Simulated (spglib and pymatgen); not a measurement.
A powder of Na₃Hg₂ is tetragonal.

Simulated powder pattern, Ag Kα, λ = 0.560885 Å (kinematic, ideal powder, no thermal factors, no anomalous dispersion; the 18 strongest lines at most, above 1 %, up to 2θ = 30°):

```
2θ (°)  I/Imax (%)
------  ----------
5.33            49
5.85            16
8.43           100
8.95            20
10.43           19
11.93           45
12.31           91
13.61           17
13.97           19
14.48           14
15.11           25
16.31           17
17.20           22
17.59           22
17.61           16
20.39           17
22.31           25
23.28           18
```

### Question
Index the lines and give the lattice centring and cell parameters.

### Answer
Centring P, a = b = 8.5337 Å, c = 7.1846 Å, α = β = γ = 90.00°. Lines: 5.33° (110), 5.85° (101), 8.43° (210), 8.95° (002), 10.43° (112), 11.93° (310), 12.31° (212), 13.61° (320), 13.97° (103), 14.48° (113), 15.11° (400), 16.31° (322), 17.20° (223), 17.59° (402), 17.61° (303), 20.39° (520), 22.31° (522), 23.28° (433)+(503). The structure behind the pattern has space group P4₂/mnm (No. 136); the lines alone need not fix it.

Coordinates from mp-570560 of the Materials Project (computed, not measured). Analysis: spglib and pymatgen, 0.01 Å.
